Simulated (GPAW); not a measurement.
Worked example: self-consistent single point of LiH (I4mm, 2 atoms in the cell) in GPAW.

Level of theory: PBE, GPAW PAW datasets PBE (gpaw-data 1.0.1) (plane waves; GPAW).

The change in words: 1 x 1 x 1 supercell, one H atom moved by 0.02 angstrom along z. Reference geometry:
```yaml
crystal:
  lattice:
    - [0.00000, 2.05020, 2.05020]
    - [2.05020, 0.00000, 2.05020]
    - [2.05020, 2.05020, 0.00000]
  atoms:
    - { symbol: Li, position: [0.00000, 0.00000, 0.00000] }
    - { symbol: H, position: [0.50000, 0.50000, 0.50000] }
```

Reference input (self-consistent single point, DFT PBE, plane waves, GPAW PAW datasets PBE (gpaw-data 1.0.1)): mode = pw; ecut = 800 eV; xc = PBE; kpts = 10 10 10; mesh shift (steps) = 0 0 0; occupations.name = fermi-dirac; occupations.width = 0.05 eV; nbands = -8; convergence.density = 1e-05 e/electron; convergence.bands = -6; symmetry.symmorphic = false; symmetry.tolerance = 0.0005. This run's input differs from it in these lines:

```diff
@@ -9,3 +9,3 @@
               scaled_positions=[[0.000000, 0.000000, 0.000000],
-                                [0.500000, 0.500000, 0.500000]],
+                                [0.504878, 0.504878, 0.495122]],
               pbc=True)
```

The program printed (abridged):

```
     iter     time        total  log10-change:
                         energy   eigst   dens
iter:   1 --:--:--    -6.288841   +1.40
iter:   2 --:--:--    -6.264329   -0.81  -0.56
iter:   3 --:--:--    -6.100548   -2.03  -0.59
iter:   4 --:--:--    -6.100565   -4.23  -1.58
iter:   5 --:--:--    -6.101282c  -2.79  -1.59
iter:   6 --:--:--    -6.101263c  -5.03  -2.99
iter:   7 --:--:--    -6.101252c  -5.92  -3.24
iter:   8 --:--:--    -6.101247c  -5.34  -3.65
iter:   9 --:--:--    -6.101247c  -6.26  -4.09
iter:  10 --:--:--    -6.101247c  -8.78c -4.34
iter:  11 --:--:--    -6.101247c  -7.86c -4.65
iter:  12 --:--:--    -6.101247c  -9.57c -5.77c
Converged after 12 iterations.

Dipole moment: (-0.000000, 0.000000, -0.001758) |e|*Ang

Energy contributions relative to reference atoms: (reference = -215.277982)

Kinetic:         +5.115740
Potential:       -5.494219
External:        +0.000000
XC:              -5.713123
Entropy (-ST):   -0.000000
Local:           -0.009645
SIC:             +0.000000
--------------------------
Free energy:     -6.101247
Extrapolated:    -6.101247

Showing only first 2 kpts
 Kpt  Band  Eigenvalues  Occupancy
  0     0     -5.65898    2.00000
  0     1     14.74780    0.00000
  0     2     16.85396    0.00000

  1     0     -5.42487    2.00000
  1     1     13.58809    0.00000
  1     2     15.28614    0.00000

Fermi level: 0.46801

Gap: 3.013 eV
Transition (v -> c):
  (s=0, k=71, n=0, [0.50, 0.00, 0.50]) -> (s=0, k=71, n=1, [0.50, 0.00, 0.50])
No difference between direct/indirect transitions
Energy (eV): -6.101247

Forces in eV/Ang:
  0 Li    0.00000    0.00000    0.01844
  1 H     0.00000    0.00000   -0.01843

Stress tensor:
     0.011518     0.000000     0.000000
     0.000000     0.011518     0.000000
     0.000000     0.000000     0.011330
Stress (GPa, Voigt): [1.8453 1.8453 1.8152 0.     0.     0.    ]
```

The run converged in 12 iterations. GPAW prints stress with tension positive. Against the reference run the free energy is nearly the same (within 1 meV/atom), the pressure stays at -1.84 GPa, the largest force goes from 0.000 to 0.018 eV/Å and the gap on the mesh moves little (3.012 to 3.013 eV).

The starting cell has typed, rounded lattice constants, without a prior relaxation at this level. Its lattice was rescaled by up to half a per cent. For this run, on top of that: 1 x 1 x 1 supercell, one H atom moved by 0.02 angstrom along z.
